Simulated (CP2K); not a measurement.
Consider methoxyacetylene at its PBE geometry (Å).

```xyz
8

C     1.9300    0.0147    0.8706
C     0.9330   -0.3977    0.3165
O    -0.1179   -0.8975   -0.2839
C    -1.1929    0.0647   -0.5189
H     2.8102    0.3749    1.3559
H    -0.8303    0.8769   -1.1620
H    -1.9847   -0.5007   -1.0183
H    -1.5474    0.4646    0.4401
```

Method: CP2K XAS_TDP, all-electron GAPW, PBEh(45%), aug-cc-pVDZ, TDA, no relativity.

Question: Where do the C K-edge lines lie, and how strong are they?

Leading lines: C1 282.27 eV, C2 283.83 eV and C4 284.46 eV. The leading line of an atom is its first one with 35 % of the strongest within 2.5 eV of its lowest line over the strength cut. 

The first six lines of each atom with a strength over 0.0015:

| atom | energy (eV) | states | strength, one atom |
| --- | --- | --- | --- |
| C1 (bonded to C and H) | 282.27 | 1 | 0.0461 |
|  | 282.99 | 1 | 0.0416 |
|  | 284.51 | 1 | 0.0098 |
|  | 284.99 | 1 | 0.0030 |
|  | 285.22 | 1 | 0.0026 |
|  | 285.42 | 1 | 0.0030 |
| C2 (bonded to C and O) | 283.83 | 1 | 0.0567 |
|  | 284.19 | 1 | 0.0623 |
|  | 285.22 | 1 | 0.0069 |
|  | 286.36 | 1 | 0.0018 |
|  | 288.33 | 1 | 0.0021 |
|  | 288.86 | 1 | 0.0021 |
| C4 (bonded to O and 3 H) | 284.46 | 1 | 0.0508 |
|  | 286.34 | 1 | 0.0268 |
|  | 286.39 | 1 | 0.0279 |
|  | 287.29 | 1 | 0.0074 |
|  | 287.67 | 1 | 0.0026 |
|  | 287.82 | 1 | 0.0026 |

Lines are vertical, at one geometry, with no vibrational structure. Without a correction of the core level, line positions, and the gaps between valence and Rydberg lines, follow the share of exact exchange. At this level such K lines come out 3 to 6 eV under measured ones. These values hold no scalar relativity, about 0.1 eV for C 1s. Rydberg lines, and the discretised continuum above threshold, depend on the basis and the box.

Measured cost: 70 s on 2 threads of Arm Neoverse V1, shared host (CP2K, core-level spectrum, PBEh(45%), all-electron, C3H4O, 8 atoms, basis aug-cc-pVDZ).

[Banner, clock and machine lines of the logs are left out without a mark of their own.]

[Logs are printed without paths, hosts, clocks, repeated set-up lines and the standing remarks that a program may print on its own settings, such as how far it seeks lower states.]

[Hosts, paths, dates, database ids (printed as entryN), source tags and the programs' standing remarks are cut or masked in the printed files.]
